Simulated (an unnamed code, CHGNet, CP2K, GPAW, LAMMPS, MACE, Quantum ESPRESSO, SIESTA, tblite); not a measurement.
# Running glassy 63GeO2-37Al2O3 (mol %) (112 atoms) with CP2K, part 2 of 3

How do the settings of CP2K change the result for glassy 63GeO2-37Al2O3 (mol %) (112 atoms)? A plane-wave run serves as the yardstick.

Program: CP2K 2026.2; the method stands at each step. Banners, paths, timers and routine set-up lines are dropped from the logs unmarked, and long logs keep their key lines alone; longer cuts are marked.

So far. Step 2 (PBE, DZVP-MOLOPT-SR, 600/50 Ry, OT CG): Forces lie 7.4 % from the reference's; the SCF took 66 steps. Step 3 (GFN1-xTB, OT DIIS): Against the first run (7.4 %), the force difference from the reference is 53 %; the model has changed, so this is no error of the program alone.

**4. PBE, DZVP-MOLOPT-SR, 600/50 Ry, SIGN filter 1e-07, SCF 1e-07**

Method: Kohn-Sham DFT, PBE, GTH-PBE pseudopotentials, Gaussian and plane waves, DZVP-MOLOPT-SR-GTH, linear-scaling purification of the density matrix.

File input.inp:

```
&GLOBAL
  PROJECT cell
  RUN_TYPE ENERGY_FORCE
  PRINT_LEVEL LOW
&END GLOBAL
&FORCE_EVAL
  METHOD QS
  STRESS_TENSOR ANALYTICAL
  &DFT
    BASIS_SET_FILE_NAME BASIS_MOLOPT
    POTENTIAL_FILE_NAME GTH_POTENTIALS
    &MGRID
      CUTOFF 600
      REL_CUTOFF 50
      NGRIDS 5
    &END MGRID
    &QS
      EPS_DEFAULT 1.0E-10
      LS_SCF T
    &END QS
    &LS_SCF
      PURIFICATION_METHOD SIGN
      EPS_FILTER 1.0E-07
      EPS_SCF 1.0E-07
      MAX_SCF 60
      S_PRECONDITIONER ATOMIC
      MIXING_FRACTION 0.45
      REPORT_ALL_SPARSITIES F
    &END LS_SCF
    &XC
      &XC_FUNCTIONAL PBE
      &END XC_FUNCTIONAL
    &END XC
    &PRINT
      &MULLIKEN ON
      &END MULLIKEN
    &END PRINT
  &END DFT
  &SUBSYS
    &CELL
      A 11.36488 0.00000 0.00000
      B 0.00000 11.36488 0.00000
      C 0.00000 0.00000 11.36488
    &END CELL
    &TOPOLOGY
      COORD_FILE_NAME structure.xyz
      COORD_FILE_FORMAT XYZ
    &END TOPOLOGY
    &KIND Ge
      BASIS_SET DZVP-MOLOPT-SR-GTH-q4
      POTENTIAL GTH-PBE-q4
    &END KIND
    &KIND Al
      BASIS_SET DZVP-MOLOPT-SR-GTH-q3
      POTENTIAL GTH-PBE-q3
    &END KIND
    &KIND O
      BASIS_SET DZVP-MOLOPT-SR-GTH-q6
      POTENTIAL GTH-PBE-q6
    &END KIND
  &END SUBSYS
  &PRINT
    &FORCES ON
    &END FORCES
    &STRESS_TENSOR ON
    &END STRESS_TENSOR
  &END PRINT
&END FORCE_EVAL
```

File structure.xyz:

```xyz
112

Ge 10.49126 1.03432 2.25797
Ge 6.67300 4.10795 2.35321
Ge 2.85509 2.98430 7.05077
Ge 7.22272 1.73985 9.21658
Ge 10.40318 4.24581 3.22001
Ge 8.16328 6.63607 2.96157
Ge 10.65264 0.30810 8.26295
Ge 9.32363 8.67061 0.85123
Ge 1.29094 6.44502 5.29126
Ge 5.64312 4.71358 6.35990
Ge 7.69061 0.09910 0.90396
Ge 2.72359 4.56141 9.86722
Ge 5.57152 9.02565 8.01724
Ge 0.15786 8.88700 3.53630
Ge 4.29445 9.41739 3.90452
Ge 0.00409 5.19807 0.18582
Ge 2.47425 7.63493 8.25602
Ge 7.32512 8.95859 5.18864
Ge 10.26953 8.59174 9.51400
Al 7.05952 7.51628 10.76868
[... 88 atom lines left out ...]
O 11.31317 5.75449 6.19738
O 2.55346 3.46981 2.08125
O 0.84373 1.07796 2.01590
O 5.98929 9.56843 4.41662
```

Started as:

```
$ OMP_NUM_THREADS=1 mpirun -np 4 cp2k.psmp -i input.inp > output.txt
```

Numbers of over 12 decimals in the logs are rounded to 6 here.

Output:

```text
CP2K| version string:                                       CP2K version 2026.2
 CP2K| Input file name                                                 input.inp
 GLOBAL| Basis set file name                                        BASIS_MOLOPT
 GLOBAL| Potential file name                                      GTH_POTENTIALS
 GLOBAL| Run type                                                   ENERGY_FORCE
 GLOBAL| Total number of message passing processes                             4
 GLOBAL| Number of threads for this process                                    1
 TOTAL NUMBERS AND MAXIMUM NUMBERS
  Total number of            - Atomic kinds:                                   3
                             - Atoms:                                        112
[... lines left out ...]
 Re-scaling the density matrix to get the right number of electrons
[... lines left out ...]
 Density matrix:  iter, mu, trace error:  1  -0.100000000   -78.999981382
 Density matrix:  iter, mu, trace error:  2  -0.090000000   -65.000000184
 Density matrix:  iter, mu, trace error:  3  -0.070000000   -35.000000028
[... lines left out ...]
 Density matrix:  iter, mu, trace error:  1   0.120000000    -0.000020648
[... lines left out ...]
 Density matrix:  iter, mu, trace error:  1   0.120000000    -0.000000023
[... lines left out ...]
 SCF run converged in    10 steps.
 !-----------------------------------------------------------------------------!
                     Mulliken Population Analysis
 #  Atom  Element  Kind  Atomic population                           Net charge
       1     Ge       1          2.579693                              1.420307
       2     Ge       1          2.653550                              1.346450
       3     Ge       1          2.670692                              1.329308
[...]
111     O        3          6.682278                             -0.682278
     112     O        3          6.718821                             -0.718821
 # Total charge                            567.999995                  0.000005
 !-----------------------------------------------------------------------------!
 ENERGY| Total FORCE_EVAL ( QS ) energy [hartree]          -1261.731816
 FORCES| Atomic forces [hartree/bohr]
 FORCES|   Atom     x               y               z               |f|
 FORCES|      1 -3.05082520E-03  2.31469812E-02 -5.71838923E-03   2.40372679E-02
 FORCES|      2 -4.70168852E-04  1.77426451E-02 -4.17067917E-02   4.53263609E-02
 FORCES|      3  5.00810942E-02  2.90613866E-02  1.38926359E-02   5.95456592E-02
[...]
FORCES|    111 -1.10982596E-02 -1.56576204E-02 -1.98829415E-02   2.76344677E-02
 FORCES|    112 -1.97770568E-02  3.57252658E-02 -3.01792929E-02   5.07761392E-02
 FORCES| Sum     3.05548801E-03  2.59481570E-03 -5.59796608E-05
 FORCES| Total atomic force                                       4.00901599E-03
 STRESS| Analytical stress tensor [bar]
 STRESS|                        x                   y                   z
 STRESS|      x        1.05761619242E+05   1.37306007701E+03  -3.99055455808E+03
 STRESS|      y        1.37306007701E+03   1.02324575389E+05  -3.74345392648E+03
 STRESS|      z       -3.99055455808E+03  -3.74345392648E+03   1.14207530823E+05
 STRESS| 1/3 Trace                                             1.07431241818E+05
```

Against the reference:

* r.m.s. force component: 1.197 eV/Å
* r.m.s. difference of force components: 90.83 meV/Å
* longest difference of force vectors: 465.3 meV/Å
* force difference over r.m.s. force: 7.532 %
* slope of forces against the reference's: 0.9897
* correlation of force components: 0.9972
* pressure: 10.74 GPa
* pressure difference: -0.0953 GPa
* energy less the same-level run's: 0.0029 meV/atom
* r.m.s. force difference from the same-level run: 8.699 meV/Å

Against the first run (7.4 %), the force difference from the reference is 7.5 % (10 SCF steps against 66): another solver or mixer reaches the same state.

**5. PBE, DZVP-MOLOPT-SR, 600/50 Ry, SIGN filter 1e-04, SCF 1e-05**

Method: Kohn-Sham DFT, PBE, GTH-PBE pseudopotentials, Gaussian and plane waves, DZVP-MOLOPT-SR-GTH, linear-scaling purification of the density matrix.

input.inp, as its differences from that of step 4:

```diff
@@ -22,4 +22,4 @@
       PURIFICATION_METHOD SIGN
-      EPS_FILTER 1.0E-07
-      EPS_SCF 1.0E-07
+      EPS_FILTER 1.0E-04
+      EPS_SCF 1.0E-05
       MAX_SCF 60
@@ -44,6 +44,30 @@
     &END CELL
-    &TOPOLOGY
-      COORD_FILE_NAME structure.xyz
-      COORD_FILE_FORMAT XYZ
-    &END TOPOLOGY
+    &COORD
+      SCALED
+      Ge 0.92313 0.09101 0.19868
+      Ge 0.58716 0.36146 0.20706
+      Ge 0.25122 0.26259 0.62040
+      Ge 0.63553 0.15309 0.81097
+      Ge 0.91538 0.37359 0.28333
+      Ge 0.71829 0.58391 0.26059
+      Ge 0.93733 0.02711 0.72706
+      Ge 0.82039 0.76293 0.07490
+      Ge 0.11359 0.56710 0.46558
+      Ge 0.49654 0.41475 0.55961
+      Ge 0.67670 0.00872 0.07954
+      Ge 0.23965 0.40136 0.86822
+      Ge 0.49024 0.79417 0.70544
+      Ge 0.01389 0.78197 0.31116
+      Ge 0.37787 0.82864 0.34356
+      Ge 0.00036 0.45738 0.01635
+      Ge 0.21771 0.67180 0.72645
+      Ge 0.64454 0.78827 0.45655
+      Ge 0.90362 0.75599 0.83714
+      Al 0.62117 0.66136 0.94754
+[... 88 atom lines left out ...]
+      O 0.99545 0.50634 0.54531
+      O 0.22468 0.30531 0.18313
+      O 0.07424 0.09485 0.17738
+      O 0.52700 0.84193 0.38862
+    &END COORD
     &KIND Ge
```

Output:

```text
CP2K| version string:                                       CP2K version 2026.2
 CP2K| Input file name                                                 input.inp
 GLOBAL| Basis set file name                                        BASIS_MOLOPT
 GLOBAL| Potential file name                                      GTH_POTENTIALS
[... lines left out ...]
 Re-scaling the density matrix to get the right number of electrons
[... lines left out ...]
 Density matrix:  iter, mu, trace error:  1  -0.100000000   -78.997645878
[... lines left out ...]
 Density matrix:  iter, mu, trace error:  2  -0.090000000   -65.009489103
[... lines left out ...]
 Density matrix:  iter, mu, trace error:  3  -0.070000000   -34.998795323
[... lines left out ...]
 Density matrix:  iter, mu, trace error:  1   0.120000000    -0.000867709
[... lines left out ...]
 Density matrix:  iter, mu, trace error:  1   0.120000000    -0.004315357
[... lines left out ...]
 SCF run converged in     6 steps.
[... lines left out ...]
 ENERGY| Total FORCE_EVAL ( QS ) energy [hartree]          -1261.736341
[... lines left out ...]
 FORCES|      1 -1.70079996E-03  2.22929140E-02 -4.65556896E-03   2.28372735E-02
 FORCES|      2 -9.87405140E-05  1.86518021E-02 -4.32049069E-02   4.70591484E-02
 FORCES|      3  4.54168531E-02  2.81591767E-02  1.44812415E-02   5.53654778E-02
[...]
FORCES|    111 -1.11295395E-02 -1.54708928E-02 -1.95273783E-02   2.72861444E-02
 FORCES|    112 -1.96663967E-02  3.57902711E-02 -2.99965518E-02   5.06705416E-02
 FORCES| Sum     3.05000362E-03  2.61026088E-03 -7.75417450E-05
 FORCES| Total atomic force                                       4.01522063E-03
 STRESS| Analytical stress tensor [bar]
 STRESS|                        x                   y                   z
 STRESS|      x        1.06463035131E+05   1.60253458751E+03  -4.45414281932E+03
 STRESS|      y        1.60253458751E+03   1.01722491800E+05  -3.59784107096E+03
 STRESS|      z       -4.45414281932E+03  -3.59784107096E+03   1.14387075156E+05
 STRESS| 1/3 Trace                                             1.07524200696E+05
```

Against the reference:

- r.m.s. force component: 1.207 eV/Å
- r.m.s. difference of force components: 122.3 meV/Å
- longest difference of force vectors: 570.3 meV/Å
- force difference over r.m.s. force: 10.14 %
- slope of forces against the reference's: 0.9958
- correlation of force components: 0.9949
- pressure: 10.75 GPa
- pressure difference: -0.086 GPa
- energy less the same-level run's: -1.097 meV/atom
- r.m.s. force difference from the same-level run: 60.8 meV/Å

This is a coarse setting, run to see what it loses.

Against the first run (7.4 %), the force difference from the reference is 10 % (6 SCF steps against 66).

(Continued in part 3 of 3.)

[Also dropped from logs without a mark: logging warnings of Python, and SIESTA's first energy breakdown and zero terms.]

[Logs are printed without paths, hosts, clocks, repeated set-up lines and the standing remarks that a program may print on its own settings, such as how far it seeks lower states.]

[Hosts, paths, dates, database ids (printed as entryN), source tags and the programs' standing remarks are cut or masked in the printed files.]

[This study's Quantum ESPRESSO runs used version 7.5.]
